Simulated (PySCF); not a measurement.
Gas-phase reaction: GaH₃.NH₃ + 2 GaH = 2 GaH₃ + GaNH₂

Computed with PySCF (xtb for GFN2) and rigid-rotor harmonic-oscillator thermochemistry at 1 bar. † marks an energy on the PBE0/def2-TZVP geometry and frequencies; other levels use their own. MP2 and CCSD(T) freeze the core. 6-31G* has spherical d functions here. All species are closed-shell singlets. B3LYP is the form with VWN-RPA correlation. Ga: all electrons, no relativistic terms. Adducts (GaH₃.NH₃) have no counterpoise correction, and HF, PBE, BLYP, B3LYP and PBE0 lack dispersion. GaH₃.NH₃, GaH, GaH₃, GaNH₂: computed as isolated molecules; such fragments, hydroxides, amides, oligomers or adducts are transient or little studied in the gas. MP2 isn't extrapolated to the basis-set limit. CCSD(T) isn't extrapolated to the basis-set limit.

```json
[
 {"level": "B3LYP/6-31G*", "ΔH°(298 K), kJ": "(withheld)"},
 {"level": "B3LYP/def2-TZVP†", "ΔH°(298 K), kJ": "-54"},
 {"level": "CCSD(T)/def2-SVP†", "ΔH°(298 K), kJ": "-45"},
 {"level": "GFN2-xTB", "ΔH°(298 K), kJ": "14"},
 {"level": "M06-2X/def2-TZVP†", "ΔH°(298 K), kJ": "(withheld)"},
 {"level": "MP2/def2-SVP†", "ΔH°(298 K), kJ": "-68"},
 {"level": "PBE/def2-TZVP†", "ΔH°(298 K), kJ": "-61"},
 {"level": "PBE0/def2-SVP†", "ΔH°(298 K), kJ": "(withheld)"},
 {"level": "PBE0/def2-TZVP", "ΔH°(298 K), kJ": "-63"},
 {"level": "r2SCAN/def2-TZVP†", "ΔH°(298 K), kJ": "-78"},
 {"level": "ωB97M-V/def2-TZVP†", "ΔH°(298 K), kJ": "(withheld)"}
]
```

**Question.** Complete the blanks.

**Answer.** 
- B3LYP/6-31G*, ΔH°(298 K), kJ: -31
- M06-2X/def2-TZVP†, ΔH°(298 K), kJ: -56
- PBE0/def2-SVP†, ΔH°(298 K), kJ: -53
- ωB97M-V/def2-TZVP†, ΔH°(298 K), kJ: -58
